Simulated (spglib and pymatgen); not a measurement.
Simulated powder pattern, Cu Kα, λ = 1.54184 Å (kinematic, ideal powder, no thermal factors, no anomalous dispersion; the 14 strongest lines at most, above 1 %, up to 2θ = 90°):

```json
[
 {"2θ (°)": "10.58", "I/Imax (%)": "32"},
 {"2θ (°)": "12.22", "I/Imax (%)": "35"},
 {"2θ (°)": "21.24", "I/Imax (%)": "38"},
 {"2θ (°)": "24.58", "I/Imax (%)": "47"},
 {"2θ (°)": "27.53", "I/Imax (%)": "31"},
 {"2θ (°)": "30.22", "I/Imax (%)": "13"},
 {"2θ (°)": "32.10", "I/Imax (%)": "70"},
 {"2θ (°)": "35.04", "I/Imax (%)": "100"},
 {"2θ (°)": "37.24", "I/Imax (%)": "21"},
 {"2θ (°)": "44.67", "I/Imax (%)": "23"},
 {"2θ (°)": "48.25", "I/Imax (%)": "18"},
 {"2θ (°)": "54.88", "I/Imax (%)": "14"},
 {"2θ (°)": "62.85", "I/Imax (%)": "17"},
 {"2θ (°)": "66.79", "I/Imax (%)": "27"}
]
```

Q: Pick the candidate that matches the pattern.
A. CeCuSn, P6₃mc (No. 186), a = b = 4.5827 Å, c = 7.6872 Å, α = β = 90.00°, γ = 120.00°
B. Mg2SnS4, Pnma (No. 62), a = 12.9995 Å, b = 7.5414 Å, c = 6.2421 Å, α = β = γ = 90.00°
C. Ce6Mg23Sn, Fm-3m (No. 225), a = b = c = 14.4875 Å, α = β = γ = 90.00°
D. Ce(SnIr)2, P4/nmm, origin choice 1 (No. 129), a = b = 4.4312 Å, c = 10.9976 Å, α = β = γ = 90.00°

A: C, Ce6Mg23Sn, Fm-3m (No. 225), a = b = c = 14.4875 Å, α = β = γ = 90.00°

Other candidates: Mg2SnS4, DFT-relaxed, Materials Project mp-1193355; Ce(SnIr)2, DFT-relaxed, Materials Project mp-21358; CeCuSn, DFT-relaxed, Materials Project mp-22683.

Coordinates from mp-1192818 of the Materials Project (computed, not measured). By spglib and pymatgen, symprec 0.01 Å.
